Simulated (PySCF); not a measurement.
Gas-phase reaction: BH2Cl + Cl → BHCl2 + H

Energies from PySCF (xtb for GFN2), thermal terms from the rigid-rotor harmonic-oscillator model, ideal gas at 1 bar. † marks an energy on the PBE0/def2-TZVP geometry and frequencies; other levels use their own. CCSD(T) freezes the core. Open shells (unrestricted): Cl (multiplicity 2, electronic degeneracy 6), H (multiplicity 2); the rest are closed-shell singlets. GFN2 has no spin-polarisation term. Spin-orbit splitting is ignored; it lowers the true energy and changes the entropy of Cl. BH2Cl: computed as isolated molecules; such fragments, hydroxides, amides, oligomers or adducts are transient or little studied in the gas. CCSD(T) isn't extrapolated to the basis-set limit; its ΔH°(298 K) is -70.4 kJ in def2-SVP and -67.9 kJ in def2-TZVPP. The harmonic model lacks anharmonicity and excited electronic states, which grow with temperature; levels with a mode under 35 cm⁻¹ are left out.

ΔH° and ΔS° at 298 K: BLYP/def2-TZVP† -63 kJ, -20 J/K; CCSD(T)/def2-TZVPP† -68 kJ, -20 J/K; GFN2-xTB 18 kJ, -18 J/K; PBE0/def2-QZVP† -87 kJ, -20 J/K; PBE0/def2-SVP† -97 kJ, -20 J/K; ωB97M-V/def2-TZVP† -82 kJ, -20 J/K.

Question: With the heat capacities included, give log10 K (1 bar) at 500, 800, 1400, 1800, 2000 K from BLYP/def2-TZVP†, CCSD(T)/def2-TZVPP†, GFN2-xTB, PBE0/def2-QZVP†, PBE0/def2-SVP†, ωB97M-V/def2-TZVP†.

Answer: 
```csv
T (K),BLYP/def2-TZVP†,CCSD(T)/def2-TZVPP†,GFN2-xTB,PBE0/def2-QZVP†,PBE0/def2-SVP†,ωB97M-V/def2-TZVP†
500,5.6,6.1,-2.8,8.1,9.1,7.6
800,3.2,3.6,-1.9,4.8,5.4,4.5
1400,1.7,1.8,-1.2,2.6,2.9,2.4
1800,1.2,1.4,-1.0,1.9,2.2,1.8
2000,1.1,1.2,-0.9,1.7,1.9,1.6
```
